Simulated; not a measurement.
A self-consistent single point of MnS (R3m, 4 atoms in the cell) with the unnamed code.

Method of the run: PBE (plane waves, PAW; the unnamed code).

The change in words: lattice scaled by 0.98; kpoints.mp_grid.grid: 8 8 8 → 10 10 10. Reference geometry:
```xyz
4
Lattice="5.2461 2.6231 2.6231 2.6231 5.2461 2.6231 2.6231 2.6231 5.2461" Properties=species:S:1:pos:R:3 pbc="T T T"
Mn     0.0289     0.0289     0.0289
Mn     5.2461     5.2461     5.2461
S      2.6231     2.6231     2.6231
S      7.8692     7.8692     7.8692
```
Moments meant for the start (each program seeds them in its own way; μB, in the order of the atoms Mn Mn S S): 5.0 -5.0 0.0 0.0.

Reference input (self-consistent single point, DFT, PBE, plane waves, default PAW files): basis.ecutwfc = 420 eV; kpoints.mp_grid.grid = 8 8 8; hamiltonian.xc = pbe; hamiltonian.pseudopotentials = {kind: paw} (the program's default PAW files); magnetization.spin_polarized = true; scf.occupations.method = fermi_dirac; scf.occupations.width = 0.02 eV. This run's input differs from it in these lines:

Input for the unnamed code:
```diff
@@ -3,5 +3,5 @@
   lattice:
-    - [5.246100, 2.623050, 2.623050]
-    - [2.623050, 5.246100, 2.623050]
-    - [2.623050, 2.623050, 5.246100]
+    - [5.141178, 2.570589, 2.570589]
+    - [2.570589, 5.141178, 2.570589]
+    - [2.570589, 2.570589, 5.141178]
   atoms:
@@ -14,3 +14,3 @@
 kpoints:
-  mp_grid: { grid: [8, 8, 8] }
+  mp_grid: { grid: [10, 10, 10] }
 hamiltonian:
```

Output, abridged:

```
SCF iter   1: F=—  HF=-9603.620261 eV  |F-HF|=—  |Δ(HF+E_count)|=         —  Δρ=4.54e-2 (↑4.53e-2 ↓4.54e-2)  dr2=4.08e0  dr2_m=1.29e-1  M=0.000 μB ∫|m|=8.862 μB  β_m=0.30  ethr=3.10e-3  ⟨swp⟩=4.1  Hψ=27821  notcnv=0
Mixer restart at iter 1: flushing history
all-band conjugate gradients solve this SCF's bands
preconditioner: auto → Resta (q_TF=auto, 2.518 Å⁻¹)
   [... lines left out ...]
SCF iter   9: F=—  HF=-9603.950074 eV  |F-HF|=—  |Δ(HF+E_count)|=   2.13e-7  Δρ=3.74e-6 (↑3.52e-6 ↓3.74e-6)  dr2=2.46e-8  dr2_m=7.08e-10  M=0.000 μB ∫|m|=8.802 μB  β_m=0.84  ethr=2.85e-9  ⟨swp⟩=2.0  Hψ=11470  notcnv=0  defer=1082
SCF iter  10: F=-9603.950074 eV  HF=-9603.950074 eV  |F-HF|=1.53e-9  |Δ(HF+E_count)|=   3.48e-8  Δρ=7.87e-7 (↑7.87e-7 ↓7.28e-7)  dr2=1.04e-9  dr2_m=3.85e-11  M=0.000 μB ∫|m|=8.802 μB  ethr=5.86e-11  ⟨swp⟩=7.4  Hψ=34187  notcnv=0
SCF 1 converged in 10 iterations: F = -9603.950074 eV  dr2 = 1.04e-9
Magnetization: 0.0000 μB (21.0000 up, 21.0000 down)
Absolute magnetization: 8.8049 μB (∫|ρ↑−ρ↓|, with the PAW one-centre terms)
Spin contamination: 4.6165 ħ² per cell (⟨S²⟩ above its minimum at these occupations)
Per-site moments (μB) at R_I (Å): [(4.079883169723584, 1.048829491868755), (-4.0939301193457265, 1.0603679625), (-0.003643022358207332, 1.0603679625), (0.0038511354054222733, 1.048829491868755)]
Free energy (F): -9603.950074 eV
Internal energy: -9603.950074 eV  (E = F + TS)
E sigma→0 (E₀):  -9603.950074 eV
Fermi energy:    10.897146 eV
--- Forces (eV/Å), atoms counted from 1 ---
  atom   1  Mn    -0.12833832    -0.12833832    -0.12833832
  atom   2  Mn     0.04173739     0.04173739     0.04173739
  atom   3  S      0.04052387     0.04052387     0.04052387
  atom   4  S      0.04607354     0.04607354     0.04607354
--- Stress (GPa, compression-positive) ---
       -0.399770      -0.272717      -0.272717
       -0.272717      -0.399770      -0.272717
       -0.272717      -0.272717      -0.399770
  P = ⅓ Tr σ = -0.3998 GPa (-3.998 kbar)
  The stress holds the Pulay correction. Without it, at fixed plane waves, as pw.x and ABINIT print it: P = -0.4400 GPa
```

The run converged in 10 iterations. Against the reference run the free energy drops by 17.0 meV/atom, the pressure goes from -4.48 to -0.40 GPa and the largest force goes from 0.198 to 0.222 eV/Å.

The starting cell has typed, rounded lattice constants, without a prior relaxation at this level. Its lattice was rescaled by up to half a per cent. One atom was moved a little off its site on purpose. For this run, on top of that: lattice scaled by 0.98. The magnetic order is the one reached from the typed start; others were not searched systematically. The unnamed code's pressure includes its estimate of the finite-basis (Pulay) stress.

Cost on one core of a shared machine: roughly 60 s.
